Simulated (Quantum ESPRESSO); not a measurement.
**How far to go with the k-point mesh: LiH (I4mm, 2 atoms in the cell)**

```xyz
2
Lattice="1.4497 -1.4497 2.0502 1.4497 1.4497 2.0502 -1.4497 -1.4497 2.0502" Properties=species:S:1:pos:R:3 pbc="T T T"
Li     0.0354    -0.0354     0.0000
H      0.0000    -2.8994     2.0502
```

Method: PBE, PseudoDojo standard norm-conserving (PBE) pseudopotentials (plane waves; Quantum ESPRESSO).

Base settings: ecutwfc = 75 Ry; occupations = smearing; smearing = fermi-dirac; degauss = 0.0036749 Ry; potentials = {Li: Li.upf, H: H.upf}; K_POINTS = automatic 10 10 10 0 0 0; conv_thr = 1e-09 Ry; mixing_beta = 0.4.

The second cell is the first with its lattice scaled by 0.98.

Only quantities that move along the ladder and can be compared are tabulated.

The count of work is k-points × plane waves × bands × iterations; it is no time. Core times come from one kind of shared machine, to one figure; runs under 30 s give none.

The starting cell has typed, rounded lattice constants, without a prior relaxation at this level. Its lattice was rescaled by up to half a per cent. One atom was moved a little off its site on purpose.

| K_POINTS | free energy less the last step's (meV/atom) | energy of the compressed cell less the first (meV/atom) | pressure (GPa) | largest difference of a force vector from the last step's (eV/Å) | gap on the mesh (eV) | count of work / last | core time / last (rough) |
|---|---|---|---|---|---|---|---|
| automatic 2 2 2 0 0 0 | 330.84 | 17.06 | 4.08 | 0.111 | 2.842 | 0.0013 | – |
| automatic 3 3 3 0 0 0 | -16.64 | -5.12 | -2.55 | 0.010 | 5.971 | 0.0021 | – |
| automatic 4 4 4 0 0 0 | 5.95 | -3.05 | -1.94 | 0.006 | 3.025 | 0.0048 | – |
| automatic 5 5 5 0 0 0 | -0.18 | -4.00 | -2.22 | 0.000 | 3.989 | 0.0072 | – |
| automatic 6 6 6 0 0 0 | 0.41 | -3.92 | -2.19 | 0.001 | 3.034 | 0.012 | – |
| automatic 7 7 7 0 0 0 | 0.02 | -4.00 | -2.22 | 0.000 | 3.501 | 0.017 | – |
| automatic 8 8 8 0 0 0 | 0.04 | -4.00 | -2.22 | 0.000 | 3.035 | 0.025 | – |
| automatic 9 9 9 0 0 0 | 0.01 | -4.01 | -2.22 | 0.000 | 3.311 | 0.033 | – |
| automatic 10 10 10 0 0 0 | 0.00 | -4.01 | -2.22 | 0.000 | 3.036 | 0.046 | – |
| automatic 11 11 11 0 0 0 | 0.00 | -4.01 | -2.22 | 0.000 | 3.218 | 0.058 | – |
| automatic 12 12 12 0 0 0 | 0.00 | -4.01 | -2.22 | 0.000 | 3.036 | 0.075 | – |
| automatic 13 13 13 0 0 0 | 0.00 | -4.02 | -2.22 | 0.000 | 3.166 | 0.092 | – |
| automatic 15 15 15 0 0 0 | 0.00 | -4.01 | -2.22 | 0.000 | 3.133 | 0.14 | – |
| automatic 16 16 16 0 0 0 | 0.00 | -4.02 | -2.22 | 0.000 | 3.036 | 0.17 | – |
| automatic 18 18 18 0 0 0 | 0.00 | -4.02 | -2.22 | 0.000 | 3.036 | 0.23 | 0.2 |
| automatic 20 20 20 0 0 0 | 0.00 | -4.02 | -2.22 | 0.000 | 3.036 | 0.31 | 0.3 |
| automatic 22 22 22 0 0 0 | 0.00 | -4.02 | -2.22 | 0.000 | 3.036 | 0.41 | 0.4 |
| automatic 24 24 24 0 0 0 | 0.00 | -4.02 | -2.22 | 0.000 | 3.036 | 0.53 | 0.5 |
| automatic 27 27 27 0 0 0 | 0.00 | -4.02 | -2.22 | 0.000 | 3.065 | 0.73 | 0.7 |
| automatic 30 30 30 0 0 0 | 0.00 | -4.02 | -2.22 | 0.000 | 3.036 | 1.0 | 1 |

Coarsest K_POINTS that holds the free energy within 0.5 meV/atom of the last step, with all finer ones: automatic 5 5 5 0 0 0, at 0.0072 of the last step's count of work; the step before is off by 6.0 meV/atom.

Coarsest K_POINTS that holds the forces within 0.02 eV/Å of the last step, with all finer ones: automatic 3 3 3 0 0 0, at 0.0021 of the last step's count of work; the step before is off by 0.11 eV/Å.

The energy difference between the two cells stays within 1 meV/atom of the last step's from automatic 4 4 4 0 0 0 on, the total only from automatic 5 5 5 0 0 0 on: much of the error is common to both cells and cancels.

The gap on the mesh jumps up and down from mesh to mesh; it is no smooth measure of convergence.
